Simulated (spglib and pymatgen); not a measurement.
Y₃RuI₃ in P2₁/m

```cif
data_I6Ru2Y6
_chemical_formula_sum 'Y6 Ru2 I6'
_space_group_name_H-M_alt 'P21/m'
_space_group_IT_number 11
_space_group_name_Hall '-P 2yb'
_cell_length_a 8.81885
_cell_length_b 4.23940
_cell_length_c 12.25247
_cell_angle_alpha 90.000
_cell_angle_beta 94.001
_cell_angle_gamma 90.000
loop_
_space_group_symop_operation_xyz
  'x, y, z'
  '-x, -y, -z'
  '-x, y+1/2, -z'
  'x, -y+1/2, z'
loop_
_atom_site_label
_atom_site_type_symbol
_atom_site_symmetry_multiplicity
_atom_site_Wyckoff_symbol
_atom_site_fract_x
_atom_site_fract_y
_atom_site_fract_z
_atom_site_occupancy
Y1 Y 2 e 0.86932 0.25000 0.12627 1
Y2 Y 2 e 0.10098 0.75000 0.31809 1
Y3 Y 2 e 0.26006 0.25000 0.10531 1
Ru1 Ru 2 e 0.05462 0.75000 0.09416 1
I1 I 2 e 0.35610 0.25000 0.36666 1
I2 I 2 e 0.85679 0.25000 0.39243 1
I3 I 2 e 0.57586 0.75000 0.13374 1
```

### Question
Decompose the zone-centre vibrations into irreducible representations and say which are IR or Raman active.

### Answer
Point group 2/m, 14 atoms in the primitive cell, 42 modes. Γ = 14Ag + 7Bg + 7Au + 14Bu. Acoustic: Au + 2Bu. IR active: 6Au + 12Bu. Raman active: 14Ag + 7Bg. Silent: none. (Labels as in phonopy's character tables, standard setting.)

Coordinates from mp-28747 of the Materials Project (computed, not measured). By spglib and pymatgen, symprec 0.01 Å.
